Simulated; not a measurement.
**Na2CaMgP2O8 (P-3m1): the dielectric response by several routes**

Wanted: ε∞ of Na2CaMgP2O8 (P-3m1) from perturbation theory, a sum over states and the RPA step of G0W0, with cost.

Main program and level: unnamed code; linear response on LDA, plane waves, PAW.

This is a report of a sequence of runs, with most program output left out.

### 1. Set-up

It takes space group P-3m1 (No. 164, trigonal). The conventional cell has a = 5.309 Å, b = 5.309 Å, c = 7.237 Å, α = 90.00°, β = 90.00°, γ = 120.00°. Na has 7 O at 2.06 to 2.66 Å nearest. Ca has 6 O at 2.30 Å nearest. Mg has 6 O at 2.54 Å nearest. Nearest to P lie 4 O at 1.50 to 1.56 Å. Nearest to O lie 1 P at 1.50 Å and 1 Na at 2.06 Å. O has 1 P at 1.56 Å and 1 Ca at 2.30 Å and 1 Mg at 2.54 Å and 2 Na at 2.66 Å nearest. Farther neighbours and most contacts between anions are not listed.

Geometry: measured cell, ions relaxed with LDA. The runs that relaxed it are not among those shown. The default PAW set here is soft_2. Its files were made with PBE.

### 2. Response to a homogeneous field

The response to a uniform field gives ε∞, a yardstick for the screening that GW builds on its mesh.

This step: dielectric response by perturbation theory, LDA, plane waves, PAW.

input.yaml

```yaml
crystal:
  lattice:
    - [5.309, 0.0, 0.0]
    - [-2.6545, 4.5977288687, 0.0]
    - [0.0, 0.0, 7.237]
  atoms:
    - { symbol: Na, position: [0.3333333333, 0.6666666667, 0.7042996018] }
    - { symbol: Na, position: [0.6666666667, 0.3333333333, 0.2957003982] }
    - { symbol: Ca, position: [0.0, 0.0, 0.5] }
    - { symbol: Mg, position: [0.0, 0.0, 0.0] }
    - { symbol: P, position: [0.3333333333, 0.6666666667, 0.1970762484] }
    - { symbol: P, position: [0.6666666667, 0.3333333333, 0.8029237516] }
    - { symbol: O, position: [0.3333333333, 0.6666666667, -0.0106699007] }
    - { symbol: O, position: [0.6666666667, 0.3333333333, 1.0106699007] }
    - { symbol: O, position: [0.174395379, 0.825604621, 0.271664958] }
    - { symbol: O, position: [0.174395379, 0.3487907579, 0.271664958] }
    - { symbol: O, position: [0.6512092421, 0.825604621, 0.271664958] }
    - { symbol: O, position: [0.825604621, 0.174395379, 0.728335042] }
    - { symbol: O, position: [0.3487907579, 0.174395379, 0.728335042] }
    - { symbol: O, position: [0.825604621, 0.6512092421, 0.728335042] }
kpoints:
  mp_grid: { grid: [6, 6, 4] }
hamiltonian:
  xc: lda
scf:
  occupations: { method: fixed }
dielectric: {}
```

Command:

```console
$ dft run input.yaml --threads 3 --pin off --max-ram 92160MiB --backend cuda --events-out ev --progress --plain --runs-dir out --devices 1 --max-vram 13GiB  # rebuilt from the run's record
```

Run time: 41 s. Hardware: 1 × NVIDIA H100 80GB HBM3 (shared by 6 runs) with 3 threads of AMD EPYC 7R13 (Zen 3), shared host; peak memory 2.3 GiB.

One over ε∞ averages 0.36, above the quarter of exact exchange in PBE0, which should therefore fall short.

High-frequency dielectric tensor:

```
2.78 0.00 0.00
0.00 2.78 0.00
0.00 0.00 2.87
```

Born effective charge (e), principal values of the symmetric part by kind of site:

```
atom  atoms with these values    low  middle   high   mean
 Na1                        2   1.09    1.12   1.12   1.11
 Ca3                        1   2.27    2.27   3.15   2.56
 Mg4                        1   2.36    2.57   2.57   2.50
  P5                        2   3.03    3.47   3.47   3.32
  O7                        2  -2.13   -1.32  -1.32  -1.59
  O9                        6  -2.76   -1.37  -1.25  -1.79
```

In full for O9:

```
-2.23  0.57  0.48
 0.57 -1.57 -0.28
 0.39 -0.22 -1.58
```

### 3. Independent-particle spectrum

The independent-particle spectrum shows where the oscillator strength lies, before excitons and local fields.

This step: independent-particle optics on LDA, plane waves, PAW.

input.yaml, as its differences from that of step 2:

```diff
@@ -26,2 +26,4 @@
   occupations: { method: fixed }
-dielectric: {}
+  n_extra_bands: 121
+output:
+  optics: { e_range: [0, 25], de: 0.1, sigma: 0.2 }
```

Elapsed: 76 s, on 1 × NVIDIA H100 80GB HBM3 (shared by 6 runs) with 3 threads; peak memory 2.7 GiB; 2.4 min of CPU time.

Numbers from this step:

```
ε∞ without local fields (xx, yy, zz)                                   : 2.950, 2.950, 3.130
electrons in the f-sum (xx, yy, zz)                                    : 55.89, 55.89, 56.64
bands in the explicit sum (the static value is completed to all bands) : 169
```

The sum gives ε∞ = 2.95 and 3.13 without local fields.

The ε₂ has structure finer than the step of the table below, so its rows give means over 1 eV, whole bins alone (the curve runs from 0 to 25 eV). Peaks (eV: height): xx=yy 8.7: 3.25, 10.5: 3.14, 13.7: 2.39, 15.1: 2.37; zz 7.5: 3.27, 9.0: 5.08, 10.7: 3.26, 13.2: 2.82.

Independent particles, no local fields, Gaussian width 0.2 eV. The ε₂ by photon energy; means over each step:

```
photon energy (eV)   xx=yy       zz
                 2       0        0
                 3  0.0239  0.00252
                 4   0.150   0.0668
                 5   0.699    0.630
                 6   0.798     1.29
                 7    1.03     2.27
                 8    2.49     2.32
                 9    2.96     4.40
                10    2.58     2.84
                11    2.93     2.92
                12    2.11     1.80
                13    2.25     2.17
                14    2.24     1.91
                15    2.24     1.98
                16    1.71     1.67
                17    1.46     1.44
                18    1.20    0.983
                19    1.05    0.800
                20   0.854    0.845
                21   0.746    0.833
                22   0.592    0.673
                23   0.552    0.495
                24   0.579    0.537
```

Independent particles, no local fields, Gaussian width 0.2 eV. The loss function by photon energy; read off at these points:

```
photon energy (eV)    xx=yy       zz
               2.0        0        0
               3.0  0.00125   2.1e-5
               4.0  0.00757  0.00461
               5.0   0.0546   0.0353
               6.0   0.0570   0.0663
               7.0   0.0384   0.0818
               8.0   0.0923    0.109
               9.0    0.207    0.157
              10.0    0.174    0.283
              11.0    0.255    0.302
              12.0    0.396    0.431
              13.0    0.330    0.276
              14.0    0.380    0.434
              15.0    0.384    0.444
              16.0    0.584    0.487
              17.0    0.644    0.624
              18.0    0.873    0.975
              18.5    0.800     1.13
              19.0    0.950    0.928
              20.0     1.04    0.916
              21.0    0.989    0.853
              21.8     1.18     1.07
              22.0     1.10     1.05
              22.7    0.862     1.09
              23.0    0.891    0.968
              24.0    0.660    0.721
              25.0    0.711    0.553
```

Independent particles, no local fields, Gaussian width 0.2 eV. The ε₁ by photon energy:

```
photon energy (eV)  xx=yy      zz
               0.0   2.91    3.09
               0.5   2.91    3.10
               1.0   2.93    3.11
               1.5   2.96    3.15
               2.0   3.00    3.20
               2.5   3.07    3.27
               3.0   3.18    3.37
               3.5   3.28    3.52
               4.0   3.46    3.71
               4.5   3.73    4.01
               5.0   3.59    4.39
               5.5   3.41    4.18
               6.0   3.56    4.33
               6.5   3.48    4.22
               7.0   4.19    4.69
               7.5   4.30    3.39
               8.0   4.38    3.51
               8.5   3.32    4.75
               9.0   2.33    2.57
               9.5   2.08   0.948
              10.0   2.84    1.59
              10.5   2.09    1.65
              11.0   1.61   0.765
              11.5   1.08   0.345
              12.0   1.06   0.979
              12.5   1.49    1.06
              13.0   1.32    1.74
              13.5   1.22   0.448
              14.0  0.851   0.775
              14.5  0.912   0.940
              15.0  0.754   0.466
              15.5  0.154   0.342
              16.0  0.242   0.611
              16.5  0.293   0.214
              17.0  0.388   0.288
              17.5  0.279  0.0238
              18.0  0.117   0.148
              18.5  0.400   0.271
              19.0  0.204   0.489
              19.5  0.317   0.521
              20.0  0.319   0.464
              20.5  0.371   0.522
              21.0  0.447   0.514
              21.5  0.392   0.414
              22.0  0.445   0.441
              22.5  0.598   0.449
              23.0  0.561   0.514
              23.5  0.723   0.698
              24.0  0.726   0.679
              24.5  0.900   0.703
              25.0  0.701   0.793
```

### 4. RPA screening from the G0W0 run

G0W0 replaces the xc potential by the self-energy, built once from these orbitals. Only a window of levels is corrected, while the sums run over the empty bands that the input names.

This step: G0W0 on LDA, plane waves, PAW.

input.yaml, as its differences from that of step 3:

```diff
@@ -21,3 +21,3 @@
 kpoints:
-  mp_grid: { grid: [6, 6, 4] }
+  mp_grid: { grid: [6, 6, 2] }
 hamiltonian:
@@ -26,4 +26,7 @@
   occupations: { method: fixed }
-  n_extra_bands: 121
-output:
-  optics: { e_range: [0, 25], de: 0.1, sigma: 0.2 }
+gw:
+  n_empty_bands: 811
+  ecut_chi: 160.0
+  qp_bands: [v4, c4]
+  qp_kpoints: band_edges
+  screening: { model: contour_deformation }
```

Run time: 2.1 min. Hardware: 1 × NVIDIA H100 80GB HBM3 (shared by 6 runs) with 3 threads; peak memory 3.5 GiB.

Numbers from this step:

```
bands summed                                 : 859
RPA ε∞ on this mesh (eigenvalues)            : 2.688, 2.688, 2.757
plane waves in the screening matrix          : 807
G0W0 gap on the mesh                         : 5.586 eV
k of the valence top                         : 0, 0.1667, 0
k of the conduction bottom                   : 0, 0, 0
starting gap on the mesh                     : 3.029 eV
least direct G0W0 gap on the computed points : 5.614 eV
```

The gap on the mesh goes from 3.03 eV to 5.59 eV, a correction of +2.56 eV. Between the two edge states, bare exchange in place of the xc potential would open the gap by 10.12 eV, and correlation takes back 7.56 eV.

Mean over the mesh in bins of 0.25 1/Å. The static inverse dielectric function, diagonal by length of q+G:

```
length of q+G (Å⁻¹)  static inverse dielectric function, diagonal
               0.23                                         0.381
               0.52                                         0.410
               0.75                                         0.449
               1.26                                         0.548
               1.50                                         0.595
               1.76                                         0.649
               2.00                                         0.695
               2.26                                         0.737
               2.75                                         0.803
               3.01                                         0.831
               3.25                                         0.853
               3.50                                         0.872
               3.75                                         0.888
               4.00                                         0.902
               4.50                                         0.925
               4.76                                         0.935
               5.00                                         0.944
               5.25                                         0.951
               5.50                                         0.958
               6.00                                         0.970
               6.25                                         0.975
               6.43                                         0.978
```

### 5. The values together

Times are wall times on 1 × NVIDIA H100 80GB HBM3 (shared by 6 runs) with 3 threads of AMD EPYC 7R13 (Zen 3), shared host, good to a factor of about two.

```
                                          method   mesh  ε∞, low  middle  high  mean     time
perturbation theory (local fields and xc kernel)  6×6×4     2.78    2.78  2.87  2.81     41 s
               sum over states (no local fields)  6×6×4     2.95    2.95  3.13  3.01     76 s
           RPA with local fields, on the GW mesh  6×6×2     2.69    2.69  2.76  2.71  2.1 min
```

### 6. What came out

```json
{"perturbation theory (local fields and xc kernel)": "2.78, 2.78, 2.87", "sum over states (no local fields)": "2.95, 2.95, 3.13", "RPA with local fields, on the GW mesh": "2.69, 2.69, 2.76"}
```

In words: Mean Born effective charge: Na1 1.11, Ca3 2.56, Mg4 2.50, P5 3.32, O7 -1.59, O9 -1.79 e. The most distinct maxima of the ε₂ (xx=yy) lie at 8.7, 10.5, 13.7 and 15.1 eV, the highest at 8.7 eV. Distinct peaks of the loss function (xx=yy) stand at 21.8 and 24.9 eV; the one at 21.8 eV is strongest. The sum without local fields gives 3.01 in the mean against 2.81 by perturbation theory; local fields lower ε∞ and the xc kernel gives part of it back, though the sum also carries the error of its own mesh. The RPA values on the 6×6×2 mesh average 0.96 times those of perturbation theory (means 2.71 and 2.81). Without the xc kernel RPA should lie a little lower, as the mean does. LDA usually puts the gap too low, which tends to raise ε∞. Ions are clamped, so the lattice part of the static constant is not in these numbers.

[Paths, hosts, dates, memory and timing lines, banners, echoed tables and standing remarks are left out of the program output.]

[Logs are printed without paths, hosts, clocks, repeated set-up lines and the standing remarks that a program may print on its own settings, such as how far it seeks lower states.]

[Runs of the session that timed out or met a known fault of the program may be left out.]

[Cells called generated may have been cut or substituted from an entry of the Crystallography Open Database or the Materials Project.]

[Hosts, paths, dates, database ids (printed as entryN), source tags and the programs' standing remarks are cut or masked in the printed files.]
